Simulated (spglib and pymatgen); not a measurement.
```
CELL_PARAMETERS angstrom
     -2.67484     2.67484     5.26973
      2.67484    -2.67484     5.26973
      2.67484     2.67484    -5.26973
ATOMIC_POSITIONS crystal
  Na 0.00000 0.00000 0.00000
  Na 0.75000 0.25000 0.50000
  Er 0.50000 0.50000 0.00000
  Er 0.25000 0.75000 0.50000
  F  0.37500 0.39288 0.51788
  F  0.14288 0.12500 0.51788
  F  0.87500 0.85712 0.48212
  F  0.60712 0.62500 0.48212
  F  0.37500 0.85712 0.98212
  F  0.60712 0.12500 0.98212
  F  0.87500 0.39288 0.01788
  F  0.14288 0.62500 0.01788
```

**Question.** Write the same structure as an XYZ file.

**Answer.** 
```xyz
12
Lattice="-2.6748 2.6748 5.2697 2.6748 -2.6748 5.2697 2.6748 2.6748 -5.2697" Properties=species:S:1:pos:R:3 pbc="T T T"
Na     0.0000     0.0000     0.0000
Na     0.0000     2.6748     2.6349
Er     0.0000     0.0000     5.2697
Er     2.6748     0.0000     2.6349
F      1.4331     1.3374     1.3174
F      1.3374     1.4331    -1.3174
F      1.2418     1.3374     6.5872
F      1.3374     1.2418     3.9523
F      3.9166     1.3374     1.3174
F      1.3374     3.9166    -1.3174
F     -1.2418     1.3374     6.5872
F      1.3374    -1.2418     3.9523
```

The structure is the DFT-relaxed one (GGA, GGA+U or r2SCAN) of Materials Project entry mp-674459. By spglib and pymatgen, symprec 0.01 Å.
